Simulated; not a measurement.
# Random alloy of the MnP-type NiSi-NiGe line, x = 0.75 (64 atoms), relaxed: mesh and functional compared

After relaxation, how do forces and pressure change with k-mesh and functional?

Calculated with an electronic-structure code: Kohn-Sham DFT, PBE, PAW (set soft_2), plane waves; cutoff 420 eV, k-mesh 2×3×2, fermi-dirac smearing of 0.1 eV.

**The cell**

The cell holds 64 atoms: 32 Ni, 8 Si and 24 Ge. Cell: a = 10.725 Å, b = 6.865 Å, c = 11.590 Å, α = 90.0°, β = 90.0°, γ = 90.0°. It derives from SiNi (MnP-type NiSi-NiGe) and NiGe, repeated 2×2×2. MnP-type NiSi-NiGe: 64 atoms, 24 of 32 Si sites given to Ge at random, cell and internal coordinates interpolated linearly between the end members (Vegard's rule); not relaxed, displaced by a Gaussian of 0.02 Å. Lattice constants are starting values near those of PBE.

Cell and atoms were relaxed with PBE. The walk converged after 5 steps by the program's count, with a largest force component of 0.00373 eV/Å; it began at an r.m.s. force component of 0.35 eV/Å. The edges went from 10.725, 6.865, 11.590 to 10.802, 6.775, 11.676 Å, and the volume from 13.333 to 13.352 Å³ an atom (+0.1 %).

The input of the reference single point:

```yaml
crystal:
  lattice:
    - [10.80211, 0.00021, 0.00133]
    - [0.00013, 6.77515, 0.00083]
    - [0.00144, 0.0014, 11.6758]
  atoms:
    - { symbol: Ni, position: [0.00715, 0.11768, 0.09632] }
    - { symbol: Ni, position: [0.2476, 0.35522, 0.34525] }
    - { symbol: Ni, position: [0.49541, 0.37668, 0.40425] }
    - { symbol: Ni, position: [0.24806, 0.11741, 0.15608] }
    [... 58 atom lines left out ...]
    - { symbol: Ge, position: [0.9072, 0.87721, 0.71062] }
    - { symbol: Ge, position: [0.84666, 0.62715, 0.95889] }
kpoints:
  mp_grid: { grid: [2, 3, 2] }
hamiltonian:
  xc: pbe
scf:
  occupations: { method: fermi_dirac, width: 0.1 }
output:
  forces: true
  stress: true
  populations: true
  dos:
    method: { smearing: { sigma: 0.08 } }
    de: 0.05
    projected: { site_lists: { Ge: [Ge], Ni: [Ni], Si: [Si] } }
  eigenvalues: true
  write_density: true
  write_potential: true
  volumetric_format: npy
```

**Levels of theory**

Single points at the relaxed geometry:

| functional | k-mesh | pressure (GPa) | r.m.s. force component (eV/Å) | SCF cycles | time |
| --- | --- | --- | --- | --- | --- |
| PBE | 2×3×2 | 0.01 | 0.001 | 10 | 6 s |
| PBE | 3×4×3 | 0.09 | 0.009 | 10 | 9.2 s |
| r2SCAN | 2×3×2 | -4.94 | 0.056 | 20 | 8.5 s |
| PBEsol | 2×3×2 | -6.44 | 0.027 | 10 | 5 s |

Cutoffs: 420 eV for PBE and PBEsol; 500 eV for r2SCAN.

**Findings**

Every run has partly filled levels at the Fermi energy. Against the reference the pressure changes with r2SCAN by -5.0 GPa and PBEsol by -6.5 GPa; a negative change means a smaller volume than PBE would take. The denser mesh moves the energy by +4.7 meV/atom and the pressure by +0.08 GPa.

Limits: All single points share the geometry relaxed with PBE. One random arrangement of the atoms on their sites. The main run has no spin polarisation, so moments on Ni can't form in it, and no Hubbard term.

Wall times in the study that this comes from, which may hold more runs than are used here (SiNi4Ge3, 64 atoms), all on 1 × NVIDIA H100 80GB HBM3 with 11 threads of AMD EPYC 7R13 (Zen 3), shared host:

| run | level | k-mesh | cutoff | wall time |
| --- | --- | --- | --- | --- |
| SCF | PBE | 2×3×2 | 420 eV | 3.2 s |
| cell relaxation | PBE | 2×3×2 | 420 eV | 13 s |
| SCF and DOS | PBE | 2×3×2 | 420 eV | 6 s |
| SCF and DOS | PBE | 3×4×3 | 420 eV | 9.2 s |
| SCF and DOS | r2SCAN | 2×3×2 | 500 eV | 8.5 s |
| SCF and DOS | PBEsol | 2×3×2 | 420 eV | 5 s |

[Logs are printed without paths, hosts, clocks, repeated set-up lines and the standing remarks that a program may print on its own settings, such as how far it seeks lower states.]

[Hosts, paths, dates, database ids (printed as entryN), source tags and the programs' standing remarks are cut or masked in the printed files.]
